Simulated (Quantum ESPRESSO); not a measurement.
Field gradients of Sr(Li2P)2 from a PBE PAW density (pw.x of a modified build of Quantum ESPRESSO, JTH datasets) with the all-electron reconstruction of Petrilli and co-workers, 20 Ha, k-mesh 6×6×6 through Γ:

```
Li4SrP2
1.0
    2.13692     1.23375     7.84468
   -2.13692     1.23375     7.84468
    0.00000    -2.46750     7.84468
Li Sr P
4 1 2
Direct
  0.42983   0.42983   0.42983
  0.57017   0.57017   0.57017
  0.13798   0.13798   0.13798
  0.86202   0.86202   0.86202
  0.00000   0.00000   0.00000
  0.75453   0.75453   0.75453
  0.24547   0.24547   0.24547
```
Geometry: a computed entry of the Materials Project; it was not checked against measured cells. It is Sr(Li2P)2 in R-3m; whether this form has been observed was not checked. Stability against distortions was not tested.

Vzz is the sum of three terms, each taken along its main axis: the smooth valence density, the ions (nucleus and frozen core) with the augmentation charges of all other spheres, and the all-electron minus smooth density in the atom's own sphere. The split hangs on the datasets.  Cores are frozen. Against all-electron runs on small test molecules, this scheme's |Vzz| missed by +6 % on Li. Sr, P had no test against all-electron runs.

| site | smooth valence density | ions and other spheres | own sphere | Vzz (a.u.) |
|---|---|---|---|---|
| Li1 (atoms 1, 2) | 0.124 | -0.093 | ? | ? |
| Sr (atom 5) | 0.021 | -0.023 | ? | ? |
| P (atoms 6, 7) | 0.023 | -0.011 | ? | ? |

**Question.** Fill in the missing entries.

**Answer.** 
- Li1 (atoms 1, 2), own sphere: 0.004
- Li1 (atoms 1, 2), Vzz (a.u.): 0.035
- Sr (atom 5), own sphere: -0.231
- Sr (atom 5), Vzz (a.u.): -0.233
- P (atoms 6, 7), own sphere: 0.127
- P (atoms 6, 7), Vzz (a.u.): 0.139
